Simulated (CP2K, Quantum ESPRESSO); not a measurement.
A CP2K input for a self-consistent single point of Y3PbC (P1, 5 atoms in the cell) (DFT PBEsol, GPW, DZVP-MOLOPT-PBE-GTH basis, GTH-PBE potentials (POTENTIAL_UZH)):

```
&GLOBAL
  PROJECT run
  RUN_TYPE ENERGY_FORCE
  PRINT_LEVEL LOW
&END GLOBAL
&FORCE_EVAL
  METHOD Quickstep
  STRESS_TENSOR ANALYTICAL
  &DFT
    BASIS_SET_FILE_NAME BASIS_MOLOPT_UZH
    POTENTIAL_FILE_NAME POTENTIAL_UZH
    &QS
      METHOD GPW
      EPS_DEFAULT 1E-10
    &END QS
    &MGRID
      CUTOFF 500
      REL_CUTOFF 40
      NGRIDS 5
    &END MGRID
    &SCF
      SCF_GUESS ATOMIC
      EPS_SCF 1E-7
      MAX_SCF 100
      ADDED_MOS 8
      &DIAGONALIZATION
        ALGORITHM STANDARD
      &END DIAGONALIZATION
      &MIXING
        METHOD BROYDEN_MIXING
        ALPHA 0.3
        NBUFFER 10
        BETA 1
      &END MIXING
      &SMEAR ON
        METHOD GAUSSIAN
        SIGMA [eV] 0.05
      &END SMEAR
    &END SCF
    &KPOINTS
      SCHEME MONKHORST-PACK 4 4 4
      GAMMA_CENTERED T
    &END KPOINTS
    &XC
      &XC_FUNCTIONAL
        &PBE
          PARAMETRIZATION PBESOL
        &END PBE
      &END XC_FUNCTIONAL
    &END XC
    &PRINT
      &MO
        EIGENVALUES T
        OCCUPATION_NUMBERS T
        NDIGITS 8
        FILENAME mo
        &EACH
          QS_SCF 0
        &END EACH
        ADD_LAST NUMERIC
      &END MO
      &MULLIKEN OFF
      &END MULLIKEN
    &END PRINT
  &END DFT
  &SUBSYS
    &CELL
      A 4.81133900 0.00000000 0.00000000
      B 0.00000000 4.81133900 0.00000000
      C 0.00000000 0.00000000 4.81133900
      PERIODIC XYZ
    &END CELL
    &COORD
      SCALED
      Y        0.49176300    -0.00986300     0.50604000
      Y        0.00063700     0.49110600     0.49220300
      Y        0.50558800     0.50634800    -0.00112300
      Pb      -0.00432200     0.00249400     0.00444100
      C        0.50633400     0.50991500     0.49843900
    &END COORD
    &KIND Y
      BASIS_SET DZVP-MOLOPT-PBE-GTH-q11
      POTENTIAL GTH-PBE-q11
    &END KIND
    &KIND Pb
      BASIS_SET DZVP-MOLOPT-PBE-GTH-q4
      POTENTIAL GTH-PBE-q4
    &END KIND
    &KIND C
      BASIS_SET DZVP-MOLOPT-PBE-GTH-q4
      POTENTIAL GTH-PBE-q4
    &END KIND
  &END SUBSYS
  &PRINT
    &FORCES ON
    &END FORCES
    &STRESS_TENSOR ON
    &END STRESS_TENSOR
  &END PRINT
&END FORCE_EVAL
```

Task: Write the same calculation as an input for Quantum ESPRESSO.

Result: One input that does it (others would too):

```fortran
&CONTROL
 calculation = 'scf'
 outdir = './work'
 pseudo_dir = './'
 tprnfor = .true.
 tstress = .true.
/
&SYSTEM
 ibrav = 0
 celldm(1) = 9.092113003
 nat = 5
 ntyp = 3
 ecutwfc = 40
 ecutrho = 320
 occupations = 'smearing'
 smearing = 'gaussian'
 degauss = 0.0036749
/
&ELECTRONS
 conv_thr = 1.0d-10
/
ATOMIC_SPECIES
Y     88.9058  y_pbesol_v1.4.uspp.F.UPF
Pb   207.2000  pb_pbesol_v1.uspp.F.UPF
C     12.0110  c_pbesol_v1.2.uspp.F.UPF
ATOMIC_POSITIONS {crystal}
Y     0.491763000   -0.009863000    0.506040000
Y     0.000637000    0.491106000    0.492203000
Y     0.505588000    0.506348000   -0.001123000
Pb   -0.004322000    0.002494000    0.004441000
C     0.506334000    0.509915000    0.498439000
K_POINTS {automatic}
4 4 4  0 0 0
CELL_PARAMETERS {alat}
   1.000000000     0.000000000     0.000000000
   0.000000000     1.000000000     0.000000000
   0.000000000     0.000000000     1.000000000
```

Basis settings and potentials, where a program has them, do not carry over. This input uses DFT, PBEsol, plane waves, GBRV 1.5 ultrasoft (PBESOL) pseudopotentials.

The starting cell comes from a database of computed structures (which also holds hypothetical and non-ambient phases and stackings), without a prior relaxation at this level. Its atoms were displaced at random from the sites of space group no. 221. For this run, on top of that: lattice scaled by 0.98.
